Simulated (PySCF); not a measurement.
Gas-phase reaction: 2 Al2H6 + N2H2 → 2 AlH3.NH3 + 2 AlH

Method: PySCF energies plus ideal-gas RRHO corrections (1 bar). † marks an energy on the PBE0/def2-TZVP geometry and frequencies; other levels use their own. MP2 freezes the core. 6-31G* has spherical d functions here. All species are closed-shell singlets. Adducts (AlH3.NH3) have no counterpoise correction, and HF, PBE, BLYP, B3LYP and PBE0 lack dispersion. Al2H6, AlH3.NH3: computed as isolated molecules; such fragments, hydroxides, amides, oligomers or adducts are transient or little studied in the gas. MP2 isn't extrapolated to the basis-set limit.

```tsv
level	ΔH°(298 K), kJ
HF/6-31G*	[?]
M06-2X/def2-TZVP†	-5
MP2/def2-SVP†	7
MP2/def2-TZVPP†	[?]
LDA/def2-TZVP†	36
```

Problem. What belongs in the gaps?

Solution. 
- HF/6-31G*, ΔH°(298 K), kJ: -37
- MP2/def2-TZVPP†, ΔH°(298 K), kJ: 10
